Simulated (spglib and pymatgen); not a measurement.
Space group Cmcm (No. 63); a = 12.7597 Å, b = 7.3807 Å, c = 9.4183 Å, α = β = γ = 90.00°

| atom | site | symmetry | x | y | z |
|---|---|---|---|---|---|
| Tb | 8g | ..m | 0.1641 | 0.1672 | 0.2500 |
| Ga | 16h | 1 | 0.3331 | 0.3330 | 0.0727 |
| Ga | 8f | m.. | 0.0000 | 0.3355 | 0.0578 |
| Ga | 4c | m2m | 0.0000 | 0.1217 | 0.7500 |
| Ga | 8g | ..m | 0.3929 | 0.0577 | 0.2500 |
| Co | 4a | 2/m.. | 0.0000 | 0.0000 | 0.0000 |
| Co | 8e | 2.. | 0.3282 | 0.0000 | 0.0000 |

**Question.** Compute the powder pattern for Cu Kα radiation (λ = 1.54184 Å).

**Answer.** Simulated powder pattern, Cu Kα, λ = 1.54184 Å (kinematic, ideal powder, no thermal factors, no anomalous dispersion; the 30 strongest lines at most, above 1 %, up to 2θ = 90°):

```csv
2θ (°),d (Å),I/Imax (%),hkl
25.93,3.436,5.7,(021)
25.96,3.432,12,(311)
27.97,3.190,5.9,(400)
29.53,3.025,12,(221)
33.94,2.641,11,(402)
37.22,2.416,8.0,(130)
37.28,2.412,6.5,(510)
37.62,2.391,49,(023)
37.64,2.390,100,(313)
38.22,2.355,24,(004)
38.51,2.338,20,(421)
40.28,2.239,6.9,(223)
42.04,2.149,14,(132)
42.09,2.147,13,(512)
42.45,2.130,69,(330)
42.51,2.127,34,(600)
47.52,1.913,12,(423)
53.40,1.716,5.7,(622)
57.98,1.591,7.8,(043)
58.04,1.589,16,(623)
58.43,1.579,11,(334)
58.83,1.570,7.6,(006)
62.55,1.485,5.9,(425)
64.53,1.444,7.3,(316)
74.44,1.274,16,(353)
74.49,1.274,16,(643)
74.56,1.273,16,(913)
75.20,1.264,6.6,(336)
77.75,1.228,8.6,(930)
80.36,1.195,7.8,(626)
```

Structure: Materials Project mp-1193699, relaxed with DFT. (spglib and pymatgen; tolerance 0.01 Å.)
